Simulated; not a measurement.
System: CsH (rocksalt (001) film, 2 layers).

The cell holds 4 atoms: 2 Cs and 2 H. Cell: a = 4.509 Å, b = 4.509 Å, c = 29.300 Å, α = 90.0°, β = 90.0°, γ = 90.0°. It derives from CsH. Vacuum lies along c.

```xyz
4
Lattice="4.5085 0.0000 0.0000 0.0000 4.5085 0.0000 0.0000 0.0000 29.3000" Properties=species:S:1:pos:R:3
Cs    0.0000    0.0000   13.1230
H     2.2543    2.2543   13.2464
Cs    2.2543    2.2543   16.1770
H     0.0000    0.0000   16.0536
```

The structure was relaxed with LDA (ions only). The runs that relaxed it are not among those shown. Spin-orbit coupling is left out unless a run names it. PAW set soft_2, made with PBE.

Gaps computed with an electronic-structure code without a self-energy: LDA 2.53 eV, LDA+SOC 2.53 eV and HSE06 3.20 eV.

**Question.** Estimate the G0W0@LDA gap with 4×4×1 mesh, 408 empty bands, screening to 45 eV, default PAW files.

About 4.56 eV: on its mesh the run moves the gap from 2.54 eV by +2.03 eV. Among the scalar-relativistic levels given, HSE06 is nearest (−1.36 eV). Bands and cutoff are finite, so the gap is not at the basis limit. The miss can reach some tenths of an eV and take either sign; the mesh is an error of its own. In a film the band edges may be surface states, so its gap need not approach the bulk's. At these cutoffs the gaps of films stand short of the band limit, often by tenths of an eV, while the trend with thickness is less touched. The mesh in the plane is coarse for a sheet; gap and any exciton binding can still move on denser ones. The many-body steps are scalar-relativistic: spin-orbit coupling is not in them.

Wall times in the study that this comes from, which may hold more runs than are used here (CsH, 4 atoms, k-mesh 4×4×1, cutoff 420 eV), all on 4 threads of Arm Neoverse V2, shared host:

| run | level | empty bands | screening cutoff | frequencies | wall time |
| --- | --- | --- | --- | --- | --- |
| SCF and bands | LDA | – | – | – | 4.6 s |
| G0W0 | LDA | 408 | 45 eV | contour deformation | 82 s |
| SCF and bands | HSE06 | – | – | – | 62 s |
| SCF and bands | LDA, spin-orbit | – | – | – | 14 s |

[Paths, hosts, dates, memory and timing lines, banners, echoed tables and standing remarks are left out of the program output.]

[Logs are printed without paths, hosts, clocks, repeated set-up lines and the standing remarks that a program may print on its own settings, such as how far it seeks lower states.]

[Runs of the session that timed out or met a known fault of the program may be left out.]

[Cells called generated may have been cut or substituted from an entry of the Crystallography Open Database or the Materials Project.]

[Hosts, paths, dates, database ids (printed as entryN), source tags and the programs' standing remarks are cut or masked in the printed files.]
